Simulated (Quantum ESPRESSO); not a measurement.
# V3Fe5: parallel and opposed starts, part 2 of 2

Does V3Fe5 prefer parallel or opposed moments, or none?

Quantum ESPRESSO 7.5; PBE; plane waves with GBRV 1.5 PBE potentials, no spin-orbit coupling.

So far, absolute magnetization (μB): step 2 (run 1 (ferro ++++++++)) 13.5.

## 3. Run 2 (ferri +−−+++−+)

File pw.in:

```
&CONTROL
  calculation = 'scf'
  prefix = 'pwscf'
  outdir = './tmp'
  pseudo_dir = './pseudo'
  disk_io = 'nowf'
/
&SYSTEM
  ibrav = 0
  celldm(1) = 8
  nat = 8
  ntyp = 2
  ecutwfc = 40
  ecutrho = 280
  nbnd = 79
  occupations = 'smearing'
  smearing = 'fd'
  degauss = 0.00367493
  nspin = 2
  starting_magnetization(1) = 0.1562
  starting_magnetization(2) = -0.0769
/
&ELECTRONS
  conv_thr = 1.6d-08
  electron_maxstep = 150
  mixing_beta = 0.3
/
ATOMIC_SPECIES
Fe     55.8450 fe_pbe_v1.5.uspp.F.UPF
V      50.9415 v_pbe_v1.4.uspp.F.UPF
CELL_PARAMETERS alat
   1.3830433074605    0.0000000000000    0.0000000000000
   0.0000000000000    1.3830433074605    0.0000000000000
   0.0000000000000    0.0000000000000    0.6915216537302
ATOMIC_POSITIONS crystal
Fe      0.0000000000    0.0000000000    0.0000000000
V       0.2500000000    0.2500000000    0.5000000000
V       0.0000000000    0.5000000000    0.0000000000
Fe      0.2500000000    0.7500000000    0.5000000000
Fe      0.5000000000    0.0000000000    0.0000000000
Fe      0.7500000000    0.2500000000    0.5000000000
V       0.5000000000    0.5000000000    0.0000000000
Fe      0.7500000000    0.7500000000    0.5000000000
K_POINTS automatic
6 6 11 0 0 0
```

Launch:

```sh
$ OMP_NUM_THREADS=1 mpirun -n 4 pw.x -nk 4 -in pw.in > pw.out
```

The program printed:

```text
[banner, memory and clock lines left out]
Program PWSCF v.7.5 starts

     Message from routine setup:
     using ibrav=0 with symmetry is DISCOURAGED, use correct ibrav instead

     bravais-lattice index     =            0
     lattice parameter (alat)  =       8.0000  a.u.
     unit-cell volume          =     677.2473 (a.u.)^3
     number of atoms/cell      =            8
     number of atomic types    =            2
     number of electrons       =       119.00
     number of Kohn-Sham states=           79
     kinetic-energy cutoff     =      40.0000  Ry
     charge density cutoff     =     280.0000  Ry
     scf convergence threshold =      1.6E-08
     mixing beta               =       0.3000
     number of iterations used =            8  plain     mixing
     Exchange-correlation=  SLA  PW   PBX  PBC
                           (   1   4   3   4   0   0   0)

     celldm(1)=   8.000000  celldm(2)=   0.000000  celldm(3)=   0.000000
     celldm(4)=   0.000000  celldm(5)=   0.000000  celldm(6)=   0.000000

     crystal axes: (cart. coord. in units of alat)
               a(1) = (   1.383043   0.000000   0.000000 )
               a(2) = (   0.000000   1.383043   0.000000 )
               a(3) = (   0.000000   0.000000   0.691522 )

     reciprocal axes: (cart. coord. in units 2 pi/alat)
               b(1) = (  0.723043  0.000000  0.000000 )
               b(2) = (  0.000000  0.723043  0.000000 )
               b(3) = (  0.000000  0.000000  1.446086 )

     PseudoPot. # 1 for Fe read from file:
     fe_pbe_v1.5.uspp.F.UPF
     Pseudo is Ultrasoft + core correction, Zval = 16.0

     PseudoPot. # 2 for V  read from file:
     v_pbe_v1.4.uspp.F.UPF
     Pseudo is Ultrasoft + core correction, Zval = 13.0

     atomic species   valence    mass     pseudopotential
     Fe               16.00    55.84500     Fe( 1.00)
     V                13.00    50.94150     V ( 1.00)

     Starting magnetic structure
     atomic species   magnetization
     Fe              0.156
     V              -0.077

      4 Sym. Ops. (no inversion) found ( 2 have fractional translation)

   Cartesian axes

     site n.     atom                  positions (alat units)
         1        Fe     tau(   1) = (   0.0000000   0.0000000   0.0000000  )
         2        V      tau(   2) = (   0.3457608   0.3457608   0.3457608  )
         3        V      tau(   3) = (   0.0000000   0.6915217   0.0000000  )
         4        Fe     tau(   4) = (   0.3457608   1.0372825   0.3457608  )
         5        Fe     tau(   5) = (   0.6915217   0.0000000   0.0000000  )
         6        Fe     tau(   6) = (   1.0372825   0.3457608   0.3457608  )
         7        V      tau(   7) = (   0.6915217   0.6915217   0.0000000  )
         8        Fe     tau(   8) = (   1.0372825   1.0372825   0.3457608  )

     number of k points=    96  Fermi-Dirac smearing, width (Ry)=  0.0037
                       cart. coord. in units 2pi/alat
        k(    1) = (   0.0000000   0.0000000   0.0000000), wk =   0.0025253
        k(    2) = (   0.0000000   0.0000000   0.1314624), wk =   0.0050505
        k(    3) = (   0.0000000   0.0000000   0.2629248), wk =   0.0050505
        k(    4) = (   0.0000000   0.0000000   0.3943872), wk =   0.0050505
        k(    5) = (   0.0000000   0.0000000   0.5258496), wk =   0.0050505
        [... 91 further k-points ...]

     Dense  grid:    53545 G-vectors     FFT dimensions: (  60,  60,  30)

     Smooth grid:    23067 G-vectors     FFT dimensions: (  48,  45,  24)

     Check: negative core charge=   -0.000047
     Generating pointlists ...
     new r_m :   0.2470 (alat units)  1.9763 (a.u.) for type    1
     new r_m :   0.2470 (alat units)  1.9763 (a.u.) for type    2

     Initial potential from superposition of free atoms

     starting charge     113.9963, renormalised to     119.0000

     negative rho (up, down):  1.979E-03 2.317E-03
     Starting wfcs are   95 randomized atomic wfcs

     Self-consistent Calculation

     iteration #  1     ecut=    40.00 Ry     beta= 0.30
     Davidson diagonalization with overlap
     ethr =  1.00E-02,  avg # of iterations =  2.0

     negative rho (up, down):  2.800E-03 3.003E-03

     total energy              =   -1676.69320589 Ry
     estimated scf accuracy    <      28.94087326 Ry

     total magnetization       =     5.49 Bohr mag/cell
     absolute magnetization    =     7.51 Bohr mag/cell

     iteration #  2     ecut=    40.00 Ry     beta= 0.30
     Davidson diagonalization with overlap
     ethr =  1.00E-02,  avg # of iterations =  4.1

     negative rho (up, down):  2.130E-03 2.305E-03

     total energy              =   -1676.75521580 Ry
     estimated scf accuracy    <     241.46082390 Ry

     total magnetization       =     3.89 Bohr mag/cell
     absolute magnetization    =     4.56 Bohr mag/cell

     [... further iterations left out ...]

     iteration # 28     ecut=    40.00 Ry     beta= 0.30
     Davidson diagonalization with overlap
     ethr =  1.07E-10,  avg # of iterations =  1.5

     negative rho (up, down):  3.089E-03 1.980E-03

     total energy              =   -1687.00156773 Ry
     estimated scf accuracy    <       0.00000004 Ry

     total magnetization       =     8.51 Bohr mag/cell
     absolute magnetization    =    13.51 Bohr mag/cell

     iteration # 29     ecut=    40.00 Ry     beta= 0.30
     Davidson diagonalization with overlap
     ethr =  3.48E-11,  avg # of iterations =  2.1

     negative rho (up, down):  3.089E-03 1.980E-03

     Magnetic moment per site  (integrated on atomic sphere of radius R)
     atom   1 (R=0.247)  charge= 14.5034  magn=  2.3943
     atom   2 (R=0.247)  charge= 11.1536  magn= -0.4152
     atom   3 (R=0.247)  charge= 11.1170  magn= -0.6726
     atom   4 (R=0.247)  charge= 14.5460  magn=  2.0868
     atom   5 (R=0.247)  charge= 14.5034  magn=  2.3943
     atom   6 (R=0.247)  charge= 14.5490  magn=  1.9626
     atom   7 (R=0.247)  charge= 11.1170  magn= -0.6726
     atom   8 (R=0.247)  charge= 14.5394  magn=  2.1169

     End of self-consistent calculation

     Number of k-points >= 100: set verbosity='high' to print the bands.

     the Fermi energy is    17.0780 ev

!    total energy              =   -1687.00156776 Ry
     estimated scf accuracy    <       0.00000001 Ry
     smearing contrib. (-TS)   =      -0.00410980 Ry
     internal energy E=F+TS    =   -1686.99745795 Ry

     The total energy is F=E-TS. E is the sum of the following terms:
     one-electron contribution =    -755.55275360 Ry
     hartree contribution      =     440.67388956 Ry
     xc contribution           =    -204.77029999 Ry
     ewald contribution        =   -1167.34829392 Ry

     total magnetization       =     8.51 Bohr mag/cell
     absolute magnetization    =    13.51 Bohr mag/cell

     convergence has been achieved in  29 iterations
```

It took 3.7 min on 4 MPI ranks of AMD EPYC 9B45 (Zen 5), shared host; peak memory 1.1 GiB.

Spin moment in the atom's sphere by atom:

| atom | spin moment in the atom's sphere (μB) |
| --- | --- |
| Fe1 | 2.39 |
| V2 | -0.42 |
| V3 | -0.67 |
| Fe4 | 2.09 |
| Fe5 | 2.39 |
| Fe6 | 1.96 |
| V7 | -0.67 |
| Fe8 | 2.12 |

Read from the output:

```yaml
smearing_term_ts: 0.05592 eV
magnetization: 8.513 μB
absolute_magnetization: 13.51 μB
final_state: ferrimagnetic
```

Spin density in the ab plane at fractional z = 0.000, with atoms of Fe and V within 0.2 Å of it.

Values in e/Å³, 16 rows by 16 columns, each cell a mean:
```
 3.5  1.2  0.2  0.0  0.0  0.1  0.5  2.3  3.4  1.1  0.2  0.0  0.0  0.1  0.4  2.1
 0.7  0.2  0.0  0.0  0.0  0.0  0.1  0.5  0.7  0.2  0.0  0.0  0.0  0.0  0.1  0.4
 0.1  0.0  0.0  0.0  0.0  0.0  0.0  0.1  0.1  0.0  0.0  0.0  0.0  0.0  0.0  0.1
 0.0  0.0  0.0  0.0  0.0  0.0  0.0  0.0  0.0  0.0  0.0  0.0  0.0  0.0  0.0  0.0
 0.0  0.0  0.0  0.0  0.0  0.0  0.0  0.0  0.0  0.0  0.0  0.0  0.0  0.0  0.0  0.0
-0.1 -0.1  0.0  0.0  0.0  0.0 -0.1 -0.1 -0.1 -0.1  0.0  0.0  0.0  0.0  0.0 -0.1
-0.3 -0.2 -0.1  0.0  0.0  0.0 -0.1 -0.3 -0.3 -0.2 -0.1  0.0  0.0  0.0 -0.1 -0.2
-0.6 -0.4 -0.1  0.0  0.0  0.0 -0.2 -0.6 -0.5 -0.2 -0.1  0.0  0.0 -0.1 -0.1 -0.4
-0.5 -0.2  0.0  0.0  0.0  0.0 -0.1 -0.4 -0.5 -0.3 -0.1  0.0  0.0 -0.1 -0.2 -0.5
-0.1 -0.1  0.0  0.0  0.0  0.0  0.0 -0.1 -0.1 -0.1 -0.1  0.0  0.0  0.0 -0.1 -0.1
 0.0  0.0  0.0  0.0  0.0  0.0  0.0  0.0  0.0  0.0  0.0  0.0  0.0  0.0  0.0  0.0
 0.0  0.0  0.0  0.0  0.0  0.0  0.0  0.0  0.0  0.0  0.0  0.0  0.0  0.0  0.0  0.0
 0.0  0.0  0.0  0.0  0.0  0.0  0.0  0.0  0.0  0.0  0.0  0.0  0.0  0.0  0.0  0.0
 0.3  0.1  0.0  0.0  0.0  0.0  0.0  0.2  0.3  0.1  0.0  0.0  0.0  0.0  0.0  0.2
 1.8  0.6  0.1  0.0  0.0  0.0  0.2  1.1  1.9  0.6  0.1  0.0  0.0  0.0  0.3  1.2
 4.8  1.9  0.3  0.0  0.0  0.1  0.7  3.4  4.9  2.0  0.3  0.0  0.0  0.1  0.7  3.6
```
Columns run along a (5.9 Å), rows up along b (5.9 Å). Atoms in or near the plane, at fractional coordinates: Fe at (0.00, 0.00), V at (0.00, 0.50), Fe at (0.50, 0.00), V at (0.50, 0.50).

Valence density in the ab plane at fractional z = 0.000, with atoms of Fe and V within 0.2 Å of it. It is the smooth field of the valence electrons, not physical close to the nuclei.

Ten steps, logarithmic in the rise over the least value, from '_' (0 e/Å³) to '@' (22 e/Å³), each cell a mean:
```
@@##::____..++@@@@##::____..++%%
++--..______::++++--..______::++
..____________....____________..
________________________________
________________________________
--::________..::--::________..::
##++::______--**##++::______--**
####--____..++%%####--____..++%%
%%**--____..==%%%%**::____..==%%
++--..______::==++--..______::==
..____________....____________..
________________________________
________________________________
--::________..----::________..::
%%**::____..--##%%**::______--##
@@%%--____..++@@@@%%--____..++@@
```
Columns run along a (5.9 Å), rows up along b (5.9 Å). Atoms in or near the plane, at fractional coordinates: Fe at (0.00, 0.00), V at (0.00, 0.50), Fe at (0.50, 0.00), V at (0.50, 0.50).

## 4. Run 3 (no spin polarisation)

pw.in, as its differences from that of step 3:

```diff
@@ -14,3 +14,3 @@
   ecutrho = 280
-  nbnd = 79
+  nbnd = 74
   occupations = 'smearing'
@@ -18,5 +18,2 @@
   degauss = 0.00367493
-  nspin = 2
-  starting_magnetization(1) = 0.1562
-  starting_magnetization(2) = -0.0769
 /
```

The program printed:

```text
     [... lines left out ...]
Program PWSCF v.7.5 starts
     [... lines left out ...]
     number of atoms/cell      =            8
     [... lines left out ...]
     number of electrons       =       119.00
     number of Kohn-Sham states=           74
     kinetic-energy cutoff     =      40.0000  Ry
     charge density cutoff     =     280.0000  Ry
     scf convergence threshold =      1.6E-08
     [... lines left out ...]
      4 Sym. Ops. (no inversion) found ( 2 have fractional translation)
     [... lines left out ...]
     number of k points=    96  Fermi-Dirac smearing, width (Ry)=  0.0037
     [... lines left out ...]
     iteration # 21     ecut=    40.00 Ry     beta= 0.30
     [... lines left out ...]
     the Fermi energy is    17.1047 ev
!    total energy              =   -1686.84565532 Ry
     estimated scf accuracy    <       0.00000001 Ry
     smearing contrib. (-TS)   =      -0.01347172 Ry
     [... lines left out ...]
     convergence has been achieved in  21 iterations
```

Wall time 82 s (4 MPI ranks); peak memory 0.79 GiB; 5.5 min of CPU time.

This step gave:

| Property | Result |
| --- | --- |
| smearing term TS | 0.1833 eV |
| final state | non-magnetic (no spin polarisation) |

## 5. Ranking

An order is kept where moments of 0.15 μB or more survive with the typed signs; meshes match where a doubled cell samples the same k points as the first cell.

Ferrimagnetic means that a moment over 0.15 μB on a transition or rare-earth metal, induced ones included, opposes the net moment. Orders:

| start | final state | typed order kept | energy over the lowest (meV a seeded atom) | largest site moment (μB) | net moment (μB a cell of the first run) | mesh matched | CPU time (s) |
| --- | --- | --- | --- | --- | --- | --- | --- |
| ferro ++++++++ | ferrimagnetic | no | 0 | 2.394 | 8.513 | yes | 986.5 |
| ferri +--+++-+ | ferrimagnetic | yes | 0 | 2.394 | 8.513 | yes | 897 |
| no spin polarisation | non-magnetic | - | 265.2 | 0 | 0 | yes | 329.2 |

## 6. Results

| Item | Value |
| --- | --- |
| lowest state found | ferrimagnetic (from ferro ++++++++ and ferri +--+++-+) |
| largest site moment | 2.39 μB |
| state without moments | 265 meV a seeded atom higher |

1 start left the typed signs, so such an energy belongs to the state reached, not the one typed. This is the lowest of 3 collinear or spinless starts, no proof of the ground state. The cell was built by rule and the atoms were not relaxed, which can move these energies.

[Logs and program files are shortened in this print: banners, set-up blocks, solver, clock and traceback lines can be left out without a mark of their own.]

[Logs are printed without paths, hosts, clocks, repeated set-up lines and the standing remarks that a program may print on its own settings, such as how far it seeks lower states.]

[Hosts, paths, dates, database ids (printed as entryN), source tags and the programs' standing remarks are cut or masked in the printed files.]

[Where a cell is said to come from a database of computed structures, the database is the Materials Project.]
